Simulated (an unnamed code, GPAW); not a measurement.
# STM contrast on Li/Ag(110), part 2 of 3

What would a tunnelling microscope show on Li/Ag(110)?

GPAW 26.7.0 and the unnamed code; GPAW, PAW setups; slab in vacuum (the session's first sound run).

So far, upper work function (eV): step 2 (relaxing the atoms) 2.92.

## 3. The slab's potential

The work function is the vacuum plateau of the electrostatic potential less the Fermi level; a dipole layer lets the two faces have plateaus of their own.

run.py

```python
import json
import numpy as np
from ase import Atoms
from ase.dft.stm import STM
from gpaw import GPAW, PW

slab = Atoms(
    ['Ag', 'Ag', 'Ag', 'Ag', 'Ag', 'Li'],
    positions=[
        [0.00000, 0.00000, 7.00000],
        [2.04500, 1.44603, 8.44603],
        [0.00000, 0.00000, 9.89207],
        [2.04500, 1.44603, 11.45035],
        [0.00000, -0.00000, 12.86709],
        [2.04500, 0.00000, 14.35011]],
    cell=[[4.09, 0.0, 0.0], [0.0, 2.89207, 0.0], [0.0, 0.0, 21.79281]],
    pbc=[True, True, False])

slab.calc = GPAW(mode=PW(400), xc='PBE', kpts={'size': (8, 11, 1), 'gamma': True},
                 occupations={'name': 'fermi-dirac', 'width': 0.1}, nbands='300%',
                 convergence={'density': 1e-05}, maxiter=200,
                 poissonsolver={'dipolelayer': 'xy'},
                 symmetry={'tolerance': 1e-3}, txt='slab.txt')
result = {}
energy = slab.get_potential_energy()
fermi = slab.calc.get_fermi_level()
v = slab.calc.get_electrostatic_potential().mean((0, 1)) - fermi
n = slab.calc.get_pseudo_density().mean((0, 1))
L = slab.cell[2, 2]
z = np.arange(len(v)) * L / len(v)
low, high = slab.positions[:, 2].min(), slab.positions[:, 2].max()
below, above = np.interp([low - 4.8, high + 4.8], z, v)
slopes = [np.interp(x, z, np.gradient(v, z)) for x in (low - 4.8, high + 4.8)]
eps = np.array([[slab.calc.get_eigenvalues(k, s) for k in range(len(slab.calc.get_ibz_k_points()))]
                for s in range(slab.calc.get_number_of_spins())]) - fermi
top, bottom = eps[eps < 0].max(), eps[eps > 0].min()
dipole = slab.get_dipole_moment()[2]
print(f'energy {energy:.4f} eV, Fermi level {fermi:.4f} eV, dipole {dipole:.5f} e A')
print(f'potential 4.8 A off the faces, from the Fermi level: lower {below:.4f} eV, upper {above:.4f} eV')
print(f'slope of the potential there: lower {slopes[0]:.5f}, upper {slopes[1]:.5f} eV/A')
print(f'nearest levels on the mesh: {top:.4f} and {bottom:.4f} eV')
print('magnetic moment', round(slab.get_magnetic_moment(), 3))
result.update(energy=energy, fermi=fermi, dipole=dipole, below=below, above=above, slopes=slopes, edges=[top, bottom],
              z=z.tolist(), v=v.tolist(), n=n.tolist(), positions=slab.positions.tolist(),
              forces=slab.get_forces(apply_constraint=False).tolist(), moments=slab.get_magnetic_moments().tolist())

# Images need the states of the whole zone, up to time reversal
slab.calc = slab.calc.fixed_density(symmetry={'point_group': False}, txt='states.txt', nbands='390%',
                                    convergence={'bands': 'CBM+1.8'})
stm = STM(slab)
result['stm'] = []
for bias in [-2.0, -1.0, 1.5]:
    height = high + 3.0
    current = stm.get_averaged_current(bias, height)
    x, y, h = stm.scan(bias, current)
    i, f = divmod(height / L * stm.ldos.shape[2], 1)
    I = abs((1 - f) * stm.ldos[:, :, int(i)] + f * stm.ldos[:, :, int(i) + 1])
    print(f'bias {bias} V: mean current at 3.0 A {current:.4e}, corrugation {np.ptp(h):.4f} A')
    result['stm'].append(dict(bias=bias, current=current, h=(h - high).tolist(), I=I.tolist()))
json.dump(result, open('result.json', 'w'))
```

Run with:

```console
$ OMP_NUM_THREADS=1 OPENBLAS_NUM_THREADS=1 python run.py
```

Output:

```text
energy -15.0328 eV, Fermi level 0.7073 eV, dipole 0.08321 e A
potential 4.8 A off the faces, from the Fermi level: lower 4.1903 eV, upper 2.9164 eV
slope of the potential there: lower -0.00044, upper 0.00339 eV/A
nearest levels on the mesh: -0.0375 and 0.0377 eV
magnetic moment 0.0
bias -2.0 V: mean current at 3.0 A 3.7617e-04, corrugation 0.0299 A
bias -1.0 V: mean current at 3.0 A 3.1572e-04, corrugation 0.0404 A
bias 1.5 V: mean current at 3.0 A 1.5017e-03, corrugation 0.2229 A
```

Numbers from this step:

```yaml
dipole_along_the_normal: 0.08321 e·Å
levels_nearest_the_fermi_level_on_the_mesh: -0.03747, 0.03765 eV from the Fermi level
upper_work_function: 2.916 eV
corrugation_minus_2: 0.02985 Å
corrugation_minus_1: 0.04039 Å
corrugation_1p5: 0.2229 Å
```

The electrostatic potential energy of an electron (without an applied field's), less the Fermi level, planar mean oscillates, so the rows of the table below give means over windows of 1.5 Å about each position, cut where the curve ends. Its maxima inside the range that stand out by 2 % of the span (Å: eV): 1.3: 4.19, 7.7: -4.56, 9.1: -4.75, 10.7: -3.38, 12.1: -5.07, 13.9: -0.957. Its minima: 7.1: -11.3, 8.4: -11.8, 9.9: -11.8, 11.4: -11.8, 12.9: -11.8, 14.3: -1.63.

Table of electrostatic potential energy of an electron (without an applied field's), less the Fermi level, planar mean by z; means over each step:

z (Å), electrostatic potential energy of an electron (without an applied field's), less the Fermi level, planar mean (eV) and a bar from the least value:
```
     0.75        4.1 ##############################
     2.25        4.2 ##############################
     3.75        4.2 ##############################
     5.25        3.6 #############################
     6.75       -6.0 #####
     8.25       -8.0 
     9.75       -7.9 
    11.25       -7.7 #
    12.75       -7.9 
    14.25       -1.1 #################
    15.75        2.0 #########################
    17.25        2.8 ###########################
    18.75        2.9 ###########################
    20.25        2.9 ###########################
```

Pseudo valence density, planar mean against z:

```
z (Å)  pseudo valence density, planar mean (e/Å³)
 0.00                                           0
 0.62                                           0
 1.25                                           0
 1.66                                      1.9e-6
 2.28                                      8.5e-6
 2.91                                      3.6e-5
 3.53                                      1.6e-4
 4.15                                      7.0e-4
 4.57                                     0.00191
 5.19                                     0.00918
 5.81                                      0.0521
 6.43                                       0.419
 7.06                                        1.58
 7.68                                       0.496
 8.09                                       0.951
 8.72                                        1.16
 9.34                                       0.579
 9.96                                        1.58
10.59                                       0.426
11.00                                       0.704
11.62                                        1.41
12.25                                       0.538
12.87                                        1.62
13.49                                       0.377
13.91                                       0.128
14.53                                      0.0401
15.15                                      0.0225
15.77                                     0.00968
16.40                                     0.00388
17.02                                     0.00140
17.43                                      7.0e-4
18.06                                      2.4e-4
18.68                                      7.9e-5
19.30                                      2.6e-5
19.92                                      8.3e-6
20.34                                      3.9e-6
20.96                                           0
21.59                                           0
```

Tip height over the top atom over a1 and a2. Sample bias -2 V, constant current at the mean current 3.0 Å over the top atom.

Values in Å, 14 rows by 16 columns, each cell a mean:
```
2.993 2.993 2.994 2.997 3.002 3.004 3.006 3.009 3.010 3.008 3.006 3.004 3.000 2.996 2.993 2.993
2.990 2.990 2.992 2.995 3.001 3.004 3.007 3.010 3.010 3.009 3.006 3.003 2.999 2.995 2.992 2.990
2.988 2.989 2.992 2.995 3.000 3.004 3.007 3.010 3.011 3.009 3.007 3.004 2.998 2.995 2.991 2.989
2.986 2.988 2.991 2.995 3.001 3.005 3.009 3.011 3.012 3.011 3.008 3.005 2.999 2.994 2.990 2.987
2.985 2.987 2.990 2.995 3.001 3.006 3.010 3.013 3.013 3.012 3.009 3.005 2.999 2.994 2.990 2.986
2.985 2.986 2.989 2.994 3.001 3.007 3.011 3.014 3.014 3.013 3.010 3.006 2.999 2.993 2.989 2.985
2.985 2.986 2.989 2.994 3.001 3.007 3.011 3.014 3.015 3.013 3.010 3.006 2.999 2.993 2.988 2.985
2.985 2.986 2.989 2.994 3.001 3.007 3.011 3.014 3.014 3.013 3.010 3.006 2.999 2.993 2.989 2.985
2.985 2.987 2.990 2.995 3.001 3.006 3.010 3.013 3.013 3.012 3.009 3.005 2.999 2.994 2.990 2.986
2.986 2.988 2.991 2.995 3.001 3.005 3.009 3.011 3.012 3.011 3.008 3.005 2.999 2.994 2.990 2.987
2.988 2.989 2.992 2.995 3.000 3.004 3.007 3.010 3.011 3.009 3.007 3.004 2.998 2.995 2.991 2.989
2.990 2.990 2.992 2.995 3.001 3.004 3.007 3.010 3.010 3.009 3.006 3.003 2.999 2.995 2.992 2.990
2.993 2.993 2.994 2.997 3.002 3.004 3.006 3.009 3.010 3.008 3.006 3.004 3.000 2.996 2.993 2.993
2.994 2.994 2.995 2.997 3.002 3.005 3.007 3.009 3.009 3.008 3.006 3.004 3.001 2.997 2.994 2.994
```
Columns: a1 from 0 to 0.95; rows upwards: a2 from 0 to 0.929.

Local density of states summed over the bias window over a1 and a2. Sample bias -2 V, constant height 3.0 Å over the top atom.

Values in units of 1e-4 arbitrary, 14 rows by 16 columns, each cell a mean:
```
3.7 3.7 3.7 3.7 3.8 3.8 3.8 3.8 3.8 3.8 3.8 3.8 3.8 3.7 3.7 3.7
3.7 3.7 3.7 3.7 3.8 3.8 3.8 3.8 3.8 3.8 3.8 3.8 3.8 3.7 3.7 3.7
3.7 3.7 3.7 3.7 3.8 3.8 3.8 3.8 3.8 3.8 3.8 3.8 3.8 3.7 3.7 3.7
3.7 3.7 3.7 3.7 3.8 3.8 3.8 3.8 3.8 3.8 3.8 3.8 3.8 3.7 3.7 3.7
3.7 3.7 3.7 3.7 3.8 3.8 3.8 3.8 3.8 3.8 3.8 3.8 3.8 3.7 3.7 3.7
3.7 3.7 3.7 3.7 3.8 3.8 3.8 3.8 3.9 3.8 3.8 3.8 3.8 3.7 3.7 3.7
3.7 3.7 3.7 3.7 3.8 3.8 3.8 3.9 3.9 3.8 3.8 3.8 3.8 3.7 3.7 3.7
3.7 3.7 3.7 3.7 3.8 3.8 3.8 3.8 3.9 3.8 3.8 3.8 3.8 3.7 3.7 3.7
3.7 3.7 3.7 3.7 3.8 3.8 3.8 3.8 3.8 3.8 3.8 3.8 3.8 3.7 3.7 3.7
3.7 3.7 3.7 3.7 3.8 3.8 3.8 3.8 3.8 3.8 3.8 3.8 3.8 3.7 3.7 3.7
3.7 3.7 3.7 3.7 3.8 3.8 3.8 3.8 3.8 3.8 3.8 3.8 3.8 3.7 3.7 3.7
3.7 3.7 3.7 3.7 3.8 3.8 3.8 3.8 3.8 3.8 3.8 3.8 3.8 3.7 3.7 3.7
3.7 3.7 3.7 3.7 3.8 3.8 3.8 3.8 3.8 3.8 3.8 3.8 3.8 3.7 3.7 3.7
3.7 3.7 3.7 3.7 3.8 3.8 3.8 3.8 3.8 3.8 3.8 3.8 3.8 3.7 3.7 3.7
```
Columns: a1 from 0 to 0.95; rows upwards: a2 from 0 to 0.929.

Tip height over the top atom over a1 and a2. Sample bias -1 V, constant current at the mean current 3.0 Å over the top atom.

Ten even steps from '0' (2.979 Å) to '9' (3.019 Å):
```
22234567899987654322
11224567899987654221
11123567899987653211
00123567899987653210
00123568999998653210
00023568999998653200
00023568999998653200
00023568999998653200
00123568999998653210
00123567899987653210
11123567899987653211
11224567899987654221
22234567899987654322
22234567899987654322
```
Columns: a1 from 0 to 0.95; rows upwards: a2 from 0 to 0.929.

Local density of states summed over the bias window over a1 and a2. Sample bias -1 V, constant height 3.0 Å over the top atom.

Ten even steps from '0' (3.05 × 1e-4 arbitrary) to '9' (3.26 × 1e-4 arbitrary):
```
12223567889887653222
11123467889887643211
01123467899987643211
00123467899987643210
00123467899987643210
00013467999997643100
00013468999998643100
00013467999997643100
00123467899987643210
00123467899987643210
01123467899987643211
11123467889887643211
12223567889887653222
22234567889887654322
```
Columns: a1 from 0 to 0.95; rows upwards: a2 from 0 to 0.929.

Tip height over the top atom over a1 and a2. Sample bias 1.5 V, constant current at the mean current 3.0 Å over the top atom.

Values in Å, 14 rows by 16 columns, each cell a mean:
```
2.88 2.90 2.92 2.96 3.00 3.04 3.06 3.08 3.09 3.08 3.06 3.03 2.99 2.95 2.92 2.89
2.88 2.89 2.92 2.96 3.00 3.04 3.06 3.08 3.09 3.08 3.06 3.03 2.99 2.95 2.92 2.89
2.88 2.89 2.92 2.96 3.00 3.04 3.06 3.08 3.09 3.08 3.06 3.03 2.99 2.95 2.91 2.89
2.88 2.89 2.92 2.96 3.00 3.04 3.06 3.08 3.09 3.08 3.06 3.03 2.99 2.95 2.91 2.88
2.87 2.89 2.92 2.96 3.00 3.04 3.07 3.08 3.09 3.08 3.06 3.03 2.99 2.95 2.91 2.88
2.87 2.88 2.92 2.95 3.00 3.04 3.07 3.08 3.09 3.08 3.06 3.03 2.99 2.95 2.91 2.88
2.87 2.88 2.91 2.95 3.00 3.04 3.07 3.08 3.09 3.08 3.06 3.03 2.99 2.95 2.91 2.88
2.87 2.88 2.92 2.95 3.00 3.04 3.07 3.08 3.09 3.08 3.06 3.03 2.99 2.95 2.91 2.88
2.87 2.89 2.92 2.96 3.00 3.04 3.07 3.08 3.09 3.08 3.06 3.03 2.99 2.95 2.91 2.88
2.88 2.89 2.92 2.96 3.00 3.04 3.06 3.08 3.09 3.08 3.06 3.03 2.99 2.95 2.91 2.88
2.88 2.89 2.92 2.96 3.00 3.04 3.06 3.08 3.09 3.08 3.06 3.03 2.99 2.95 2.91 2.89
2.88 2.89 2.92 2.96 3.00 3.04 3.06 3.08 3.09 3.08 3.06 3.03 2.99 2.95 2.92 2.89
2.88 2.90 2.92 2.96 3.00 3.04 3.06 3.08 3.09 3.08 3.06 3.03 2.99 2.95 2.92 2.89
2.88 2.90 2.92 2.96 3.00 3.04 3.06 3.08 3.09 3.08 3.06 3.03 2.99 2.95 2.92 2.89
```
Columns: a1 from 0 to 0.95; rows upwards: a2 from 0 to 0.929.

Local density of states summed over the bias window over a1 and a2. Sample bias 1.5 V, constant height 3.0 Å over the top atom.

Ten even steps from '0' (1.31 × 1e-3 arbitrary) to '9' (1.70 × 1e-3 arbitrary):
```
00123467899987643210
00123467899987643210
00123467899987643210
00013467899987643100
00013467899987643100
00013467899987643100
00013467899987643100
00013467899987643100
00013467899987643100
00013467899987643100
00123467899987643210
00123467899987643210
00123467899987643210
00123467899987643210
```
Columns: a1 from 0 to 0.95; rows upwards: a2 from 0 to 0.929.

Force by atom:

```
atom  x (eV/Å)  y (eV/Å)  z (eV/Å)   size
 Ag1     0.000     0.000     0.085  0.085
 Ag2     0.000     0.000    -0.211  0.211
 Ag3     0.000     0.000     0.178  0.178
 Ag4     0.000     0.000    -0.014  0.014
 Ag5     0.000     0.000    -0.029  0.029
 Li6     0.000     0.000    -0.006  0.006
```

The potential is flat to 0.003 eV/Å where it is read, so the vacuum is wide enough.

(Part 2 of 3 ends here.)

[Logs are printed without paths, hosts, clocks, repeated set-up lines and the standing remarks that a program may print on its own settings, such as how far it seeks lower states.]

[Hosts, paths, dates, database ids (printed as entryN), source tags and the programs' standing remarks are cut or masked in the printed files.]
